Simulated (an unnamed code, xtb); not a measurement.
One start relaxed at several levels (xtb for GFN2-xTB, else the unnamed code in def2-TZVP; the unnamed code runs unrestricted): [Al(Me)2(OH)]+, reference geometry (rough parent molecule geometry).

```xyz
11

Al     0.1242     0.3586    -0.0768
C      1.4602    -0.9761     0.5799
H      2.1681    -1.2486    -0.2067
H      1.0060    -1.9025     0.9357
H      2.0595    -0.5697     1.3996
C     -1.8181    -0.0234    -0.3523
H     -2.1173     0.1604    -1.3869
H     -2.4385     0.6322     0.2644
H     -2.0955    -1.0507    -0.1118
O      0.6599     1.8773    -0.4231
H      0.9914     2.7428    -0.6220
```
Charge +1, spin multiplicity 2.

Saddle points are followed down their imaginary modes. Bonds are judged by distance (1.2 times the sum of covalent radii, 1.32 for bridging hydrogen, 1.5 where pieces are held stiffly; atoms across a flat four-ring of two O, N, S or halogen bridges, and doubly bridged s-block atoms, are not joined).

The multiplicity alone is fixed; the levels may sit in different spatial states.

```
level                                                                                              first stationary point  lowering from it (kcal/mol)                                        final structure  point group  Al–C bonds (Å)  Al–O bonds (Å)   C–H bonds (Å)  lowest mode (cm⁻¹)  rough cost (core-s, shared machine)
--------  ---------------------------------------------------------------------------------------------------------------  ---------------------------  -----------------------------------------------------  -----------  --------------  --------------  --------------  ------------------  -----------------------------------
GFN2-xTB                                           very flat minimum (lowest mode 10i cm⁻¹; its symmetry is not resolved)                          0.0                            same bonds, trigonal planar           C2           2.037           1.615  1.090 to 1.092                 10i                                    -
PBE                                                           not proven a minimum (small imaginary modes left: 12i cm⁻¹)                          0.0                            same bonds, trigonal planar           C1  2.033 to 2.034           1.639  1.094 to 1.100                 12i                                  400
PBE0      probably a shallow saddle point (41i cm⁻¹, 13i cm⁻¹; another run reaches a lower structure with the same bonds)                          0.0  same bonds, planar with angles of 105°, 117° and 138°           Cs  1.986 to 2.090           1.620  1.084 to 1.095                  28                                 2000
```

GFN2-xTB: This xTB method has no spin polarisation; the multiplicity only sets the occupations.
PBE, PBE0: At the end point <S²> = 0.76.
